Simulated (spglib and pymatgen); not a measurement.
# ZrV2: a form to analyse

A powder of ZrV$_{2}$ is hexagonal.

Simulated powder pattern, Ag Kα, λ = 0.560885 Å (kinematic, ideal powder, no thermal factors, no anomalous dispersion; the 18 strongest lines at most, above 1 %, up to 2θ = 30°):

```
2θ (°)  I/Imax (%)
------  ----------
12.36           51
13.47           89
14.29           14
14.53          100
14.79           68
15.24           10
16.85          7.2
20.40          7.8
21.50           11
22.17           41
22.84           26
23.92           32
24.88           27
27.01          7.4
27.14           10
28.39           19
29.06          7.7
29.30          6.8
```

Question: Assign Miller indices and find the cell.

Answer: Centring P, a = 5.2082 Å, b = 5.2082 Å, c = 8.4571 Å, α = 90.00°, β = 90.00°, γ = 120.00°. Lines: 12.36° (1 1 -2 0), 13.47° (1 0 -1 3), 14.29° (2 0 -2 0), 14.53° (1 1 -2 2), 14.79° (2 0 -2 1), 15.24° (0004), 16.85° (1 0 -1 4), 20.40° (1 0 -1 5), 21.50° (3 0 -3 0), 22.17° (2 1 -3 3), 22.84° (3 0 -3 2), 23.92° (2 0 -2 5), 24.88° (2 2 -4 0), 27.01° (2 1 -3 5), 27.14° (2 0 -2 6), 28.39° (3 1 -4 3), 29.06° (4 0 -4 1), 29.30° (2 2 -4 4). The structure behind the pattern has space group P6₃/mmc (No. 194); the lines alone need not fix it.

The structure is the DFT-relaxed one (GGA, GGA+U or r2SCAN) of Materials Project entry mp-1103264. (spglib and pymatgen; tolerance 0.01 Å.)
